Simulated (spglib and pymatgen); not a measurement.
**NdAlPt: a form to analyse**

Space group Pnma (No. 62); a = 7.190 Å, b = 4.478 Å, c = 7.799 Å, α = 90.00°, β = 90.00°, γ = 90.00°

```json
[
 {"atom": "Nd", "site": "4c", "symmetry": ".m.", "x": "0.0288", "y": "0.2500", "z": "0.6817"},
 {"atom": "Al", "site": "4c", "symmetry": ".m.", "x": "0.1438", "y": "0.2500", "z": "0.0675"},
 {"atom": "Pt", "site": "4c", "symmetry": ".m.", "x": "0.2843", "y": "0.2500", "z": "0.3886"}
]
```

Question: Which lines does a powder of this crystal give with Cu Kα1 radiation (λ = 1.54056 Å)?

Answer: Simulated powder pattern, Cu Kα1, λ = 1.54056 Å (kinematic, ideal powder, no thermal factors, no anomalous dispersion; the 30 strongest lines at most, above 1 %, up to 2θ = 90°):

| 2θ (°) | d (Å) | I/Imax (%) | hkl |
|---|---|---|---|
| 25.97 | 3.428 | 40 | (102) |
| 26.06 | 3.417 | 64 | (111) |
| 27.29 | 3.265 | 12 | (201) |
| 32.88 | 2.722 | 49 | (112) |
| 33.89 | 2.643 | 13 | (202) |
| 33.95 | 2.638 | 100 | (211) |
| 36.73 | 2.445 | 10 | (103) |
| 39.30 | 2.291 | 16 | (301) |
| 40.07 | 2.248 | 31 | (013) |
| 40.25 | 2.239 | 37 | (020) |
| 42.07 | 2.146 | 16 | (113) |
| 44.33 | 2.042 | 20 | (302) |
| 44.38 | 2.039 | 8.2 | (311) |
| 46.54 | 1.950 | 7.9 | (004) |
| 47.67 | 1.906 | 10 | (213) |
| 48.53 | 1.874 | 15 | (122) |
| 50.75 | 1.797 | 6.3 | (400) |
| 51.84 | 1.762 | 7.6 | (303) |
| 53.60 | 1.708 | 7.1 | (222) |
| 55.01 | 1.668 | 12 | (410) |
| 55.62 | 1.651 | 5.9 | (123) |
| 57.51 | 1.601 | 10 | (321) |
| 61.41 | 1.509 | 15 | (322) |
| 63.19 | 1.470 | 6.5 | (024) |
| 64.52 | 1.443 | 6.1 | (115) |
| 65.04 | 1.433 | 9.0 | (314) |
| 67.60 | 1.385 | 6.9 | (323) |
| 69.15 | 1.357 | 13 | (231) |
| 73.21 | 1.292 | 11 | (512) |
| 75.73 | 1.255 | 8.1 | (315) |

Coordinates from mp-568130 of the Materials Project (computed, not measured). (spglib and pymatgen; tolerance 0.01 Å.)
